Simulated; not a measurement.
DFT, PBE, plane waves, the program's default PAW files: rutile SnO2, atoms displaced (Sn16O32), 48 atoms. Basis and mesh were picked for this test and aren't claimed converged.

Input for the program:
```yaml
crystal:
  lattice:
    - [9.474, 0.0, 0.0]
    - [0.0, 9.474, 0.0]
    - [0.0, 0.0, 6.372]
  atoms:
    - { symbol: Sn, position: [0.006111, 0.000887, 0.989343] }
    - { symbol: Sn, position: [0.247792, 0.249278, 0.240337] }
    - { symbol: Sn, position: [0.000493, 0.998123, 0.498038] }
    - { symbol: Sn, position: [0.255314, 0.253014, 0.748904] }
    - { symbol: Sn, position: [0.003368, 0.498856, 0.999199] }
    - { symbol: Sn, position: [0.247628, 0.750985, 0.263655] }
    - { symbol: Sn, position: [0.996551, 0.508451, 0.506028] }
... (38 lines of coordinates left out) ...
    - { symbol: O, position: [0.845319, 0.847117, 0.497816] }
    - { symbol: O, position: [0.59572, 0.903418, 0.750758] }
    - { symbol: O, position: [0.900657, 0.597555, 0.751304] }
kpoints:
  mp_grid: { grid: [2, 2, 3] }
hamiltonian:
  xc: pbe
  pseudopotentials: { kind: paw }
scf:
  occupations: { method: gaussian, width: 0.05 }
output:
  forces: true
```

The program reports k-points after symmetry: 8, bands at the start: 256, electrons: 416, plane waves at Γ: 11173, cutoff (eV): 420, FFT grid: 64×64×45, symmetry operations: 1.

Hardware: Arm Neoverse V2, 96 cores on 1 socket, no SMT, 1 L3 cache group.

Times are wall-clock medians of two to five runs, from launch to exit, with nothing else on the machine. Unless noted, each process is bound to its own block of adjacent cores. The build: release build for Arm (Neoverse V2), one process with threads; another build can shift the numbers. Scratch files lie in a memory file system.

Started as
```bash
OMP_NUM_THREADS=32 DFT_TIMINGS=1 dft run --backend cpu --threads 32 --max-ram 200GiB --events-out run.ndjson --runs-dir run.runs --progress --plain run.yaml
```
(32 threads, --max-ram 200GiB) it takes 4.7 s and 7 SCF iterations.

Question: Predict the time once the run is changed to --max-ram 2660MiB.

Answer: About 7.7 s (3 runs within 1 %): 1.6× as long. The largest move is in band solves (diag): 3.8 s to 5.9 s. The plan models 7.3 GiB in the first run and 2.6 GiB in the second, and the runs differ in these notices: gemm_arenas_ram_narrowed, single_precision_ram_shed, slots_ram_shed, subspace_factor_ram_capped. As resolved by the program: eigensolver slots 7 against 1. Applications of H to a band go from 29635 to 29422. Change in the result: energy under 0.001 meV/atom, forces (largest component) 0.015 meV/Å.
